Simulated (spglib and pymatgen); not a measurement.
An unreduced description of a crystal follows.

```cif
data_Ge4IrLa2Pd3
_chemical_formula_sum 'Ge4 Ir1 La2 Pd3'
_space_group_name_H-M_alt 'P 1'
_space_group_IT_number 1
_cell_length_a 10.91959
_cell_length_b 4.45125
_cell_length_c 10.91959
_cell_angle_alpha 114.057
_cell_angle_beta 33.506
_cell_angle_gamma 90.000
loop_
_space_group_symop_operation_xyz
  'x, y, z'
loop_
_atom_site_label
_atom_site_type_symbol
_atom_site_fract_x
_atom_site_fract_y
_atom_site_fract_z
_atom_site_occupancy
Ge1 Ge 0.48314 0.72368 0.16860 1
Ge2 Ge 0.98314 0.84902 0.29394 1
Ge3 Ge 0.48314 0.58845 0.53337 1
Ge4 Ge 0.98314 0.72368 0.66860 1
Ir1 Ir 0.48314 0.34422 0.28914 1
La1 La 0.48314 0.97769 0.92261 1
La2 La 0.98314 0.46743 0.91235 1
Pd1 Pd 0.98314 0.09711 0.54203 1
Pd2 Pd 0.98314 0.22141 0.16633 1
Pd3 Pd 0.48314 0.22141 0.66633 1
```

### Question
What is the symmetry of this crystal? Give space group, standard cell and sites.

### Answer
Tetragonal, point group 4mm, Pearson symbol tP10; the primitive cell holds 10 atoms. Sites, in one of the equivalent choices of origin:

Space group P4mm (No. 99); a = b = 4.4512 Å, c = 9.9711 Å, α = β = γ = 90.00°

| atom | site | symmetry | x | y | z |
|---|---|---|---|---|---|
| La | 1b | 4mm | 0.5000 | 0.5000 | 0.2563 |
| La | 1a | 4mm | 0.0000 | 0.0000 | 0.7460 |
| Ge | 1b | 4mm | 0.5000 | 0.5000 | 0.8670 |
| Ge | 1a | 4mm | 0.0000 | 0.0000 | 0.1276 |
| Ge | 2c | 2mm. | 0.0000 | 0.5000 | 0.5023 |
| Pd | 1a | 4mm | 0.0000 | 0.0000 | 0.3757 |
| Pd | 2c | 2mm. | 0.0000 | 0.5000 | 0.0000 |
| Ir | 1b | 4mm | 0.5000 | 0.5000 | 0.6228 |

Coordinates from mp-1223521 of the Materials Project (computed, not measured). By spglib and pymatgen, symprec 0.01 Å.
